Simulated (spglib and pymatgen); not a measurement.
**NiH2O2: one structure**

Space group C2 (No. 5); a = 5.476 Å, b = 3.165 Å, c = 4.732 Å, α = 90.00°, β = 96.52°, γ = 90.00°

```csv
atom,site,symmetry,x,y,z
Ni,2a,2,0.0000,0.0485,0.0000
H,4c,1,0.3053,0.0855,0.5793
O,4c,1,0.1897,0.5487,0.2166
```

Task: Which reflections appear in the electron diffraction pattern down [210]?

Result: one of each Friedel pair, out to 0.85 1/Å (kinematic intensities, thin crystal, no double diffraction; above 0.5 % of the strongest):

| hkl | g (1/Å) | d (Å) | I (%) |
|---|---|---|---|
| 001 | 0.213 | 4.702 | 100 |
| 002 | 0.425 | 2.351 | 5.2 |
| 003 | 0.638 | 1.567 | 5.1 |
| 004 | 0.851 | 1.175 | 25 |

Structure: Materials Project mp-625074, relaxed with DFT. (spglib and pymatgen; tolerance 0.01 Å.)
